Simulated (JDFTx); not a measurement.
HfOs(100) slab cut from bulk HfOs (space group Pm-3m, indices of the conventional cell, lattice of the Materials Project entry mp-11452, not re-optimised): 5 atoms in 5 planes, a 1x1 cell of 10.52 Å² (|a| = 3.243, |b| = 3.243 Å), 6.3 Å between the outermost planes, Hf outermost, slab composition Hf3Os2, cell height 22.5 Å, 6×6×1 k mesh, Fermi smearing 0.01 Ha, no spin polarisation. Whether this polymorph is the ambient one wasn't checked. Neither spin polarisation nor a larger cell was tried.

Profiles through the double layer of this slab, charged, in linear PCM (GLSSA13), water, 1 M KF; PBE, GBRV ultrasoft potentials, plane waves to 20/100 Ha, JDFTx (a modified build). z is the height above the outermost atoms, φ the plane-averaged electrostatic potential energy of an electron (zero in the bulk liquid), ρ_b the bound charge of solvent and ions, s the cavity shape function (0 in the solid, 1 in the liquid).

| z (Å) | n (e/Å³) | s | φ (eV) | ρ_b (10⁻³ e/Å³) |
|---|---|---|---|---|
| 0.82 | 0.1986 | 0.00 | -2.993 | 0.00 |
| 1.28 | 0.0636 | 0.00 | -1.646 | 0.00 |
| 1.75 | 0.0332 | 0.00 | -0.144 | 0.02 |
| 2.22 | 0.0177 | 0.00 | 0.353 | 2.40 |
| 2.69 | 0.0090 | 0.02 | 0.213 | 9.92 |
| 3.16 | 0.0044 | 0.17 | 0.103 | 6.69 |
| 3.63 | 0.0021 | 0.61 | 0.075 | 2.65 |
| 4.10 | 0.0010 | 0.94 | 0.063 | 1.13 |
| 4.57 | 0.0005 | 1.00 | 0.054 | 0.51 |
| 5.03 | 0.0002 | 1.00 | 0.047 | 0.24 |
| 5.50 | 0.0001 | 1.00 | 0.040 | 0.12 |
| 5.97 | 0.0000 | 1.00 | 0.034 | 0.06 |
| 6.44 | 0.0000 | 1.00 | 0.030 | 0.04 |
| 6.91 | 0.0000 | 1.00 | 0.025 | 0.02 |
| 7.38 | 0.0000 | 1.00 | 0.022 | 0.02 |
| 7.85 | 0.0000 | 1.00 | 0.019 | 0.01 |

Is the electrode positively or negatively charged, and roughly by how much?

Negatively: σ = -17.9 μC/cm² per face. The liquid's bound charge is of the opposite sign overall, and far from the surface φ decays with the screening length (3.0 Å).
